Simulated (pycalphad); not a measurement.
## Effect of Al content in Zn-Al

Source of the numbers: pycalphad with the COST 507 light-alloy database (1999); pressure 1 atm. These are 1990s assessments: newer ones move some temperatures and phases. Amounts are mole fractions of atoms.

```csv
alloy,liquidus (K),first solid,solidus (K),phases at 450 K
Zn-0.02477Al (wt.%),692,hcp (Zn),692,hcp (Zn) 1.00
Zn-0.04956Al (wt.%),692,hcp (Zn),691,hcp (Zn) 1.00
Zn-0.07436Al (wt.%),692,hcp (Zn),691,hcp (Zn) 1.00
Zn-0.09918Al (wt.%),692,hcp (Zn),690,hcp (Zn) 1.00
Zn-0.1489Al (wt.%),691,hcp (Zn),688,hcp (Zn) 1.00
Zn-0.2984Al (wt.%),690,hcp (Zn),684,"hcp (Zn) 1.00, fcc under 0.01"
```
